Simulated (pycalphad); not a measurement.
Computed with pycalphad from the COST 507 light-alloy database (1999), at 1 atm. These are 1990s assessments: newer ones move some temperatures and phases. Phase fractions are per mole of atoms.

Question: Give the equilibrium state of Zn-10.33Cu (wt.%) at 720 K.

Answer: HCP_A3, fraction 0.732, with 13.3 Cu wt.%; LIQUID, fraction 0.268, with 2.3 Cu wt.%.

Question: Give the equilibrium state of Zn-10.33Cu (wt.%) at 670 K.

Answer: HCP_A3, fraction 0.807, with 12.4 Cu wt.%; HCP_ZN, fraction 0.193, with 1.7 Cu wt.%.

HCP_A3 is hcp; HCP_ZN is hcp (Zn). In Cu-Zn the hcp model also describes the ε phase near CuZn₄.
